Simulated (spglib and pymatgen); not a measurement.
# Ho₂Pt₂O₇ structure problem

```
Ho2Pt2O7
1.0
    0.00000     5.08071     5.08071
    5.08071     0.00000     5.08071
    5.08071     5.08071     0.00000
Ho Pt O
4 4 14
Cartesian
  3.81053   3.81053   6.35088
  3.81053   6.35088   3.81053
  6.35088   6.35088   6.35088
  6.35088   3.81053   3.81053
  1.27018   1.27018   1.27018
  1.27018   3.81053   3.81053
  3.81053   3.81053   1.27018
  3.81053   1.27018   3.81053
  4.73847   2.54035   2.54035
  5.08071   2.19812   5.08071
  0.34224   2.54035   2.54035
  5.08071   7.96329   5.08071
  2.54035   4.73847   2.54035
  5.08071   5.08071   2.19812
  2.54035   0.34224   2.54035
  5.08071   5.08071   7.96329
  2.54035   2.54035   4.73847
  2.19812   5.08071   5.08071
  2.54035   2.54035   0.34224
  7.96329   5.08071   5.08071
  7.62106   7.62106   7.62106
  5.08071   5.08071   5.08071
```

Compute the reciprocal basis b1, b2, b3 (a_i·b_j = 2π δ_ij).

rows in 1/Å:
```
-0.6183   0.6183   0.6183
 0.6183  -0.6183   0.6183
 0.6183   0.6183  -0.6183
```

Zone volume 0.9457 Å⁻³.

How many irreducible k-points remain of a Γ-centred 6×6×6 mesh, with time reversal?

16 of 216.

Structure: Materials Project mp-755635, relaxed with DFT. Worked out with spglib and pymatgen to 0.01 Å.
